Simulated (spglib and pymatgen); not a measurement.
```cif
data_Ga10Ta12
_chemical_formula_sum 'Ta12 Ga10'
_space_group_name_H-M_alt 'P63/mmc'
_space_group_IT_number 194
_space_group_name_Hall '-P 6c 2c'
_cell_length_a 8.94044
_cell_length_b 8.94044
_cell_length_c 5.47129
_cell_angle_alpha 90.000
_cell_angle_beta 90.000
_cell_angle_gamma 120.000
loop_
_atom_site_label
_atom_site_type_symbol
_atom_site_symmetry_multiplicity
_atom_site_Wyckoff_symbol
_atom_site_fract_x
_atom_site_fract_y
_atom_site_fract_z
_atom_site_occupancy
Ta1 Ta 6 g 0.50000 0.50000 0.50000 1
Ta2 Ta 6 h 0.15316 0.30633 0.25000 1
Ga1 Ga 2 a 0.00000 0.00000 0.00000 1
Ga2 Ga 2 c 0.33333 0.66667 0.25000 1
Ga3 Ga 6 h 0.41117 0.20558 0.25000 1
```

Problem. Decompose the zone-centre vibrations into irreducible representations and say which are IR or Raman active.

Solution. Point group 6/mmm, 22 atoms in the primitive cell, 66 modes. Γ = 2A1g + 2A2g + 3B1g + 2E1g + 5E2g + A1u + 6A2u + 3B1u + 5B2u + 9E1u + 6E2u. Acoustic: A2u + E1u. IR active: 5A2u + 8E1u. Raman active: 2A1g + 2E1g + 5E2g. Silent: 2A2g + 3B1g + A1u + 3B1u + 5B2u + 6E2u. (Labels as in phonopy's character tables, standard setting.)

The structure is the DFT-relaxed one (GGA, GGA+U or r2SCAN) of Materials Project entry mp-1190774. By spglib and pymatgen, symprec 0.01 Å.
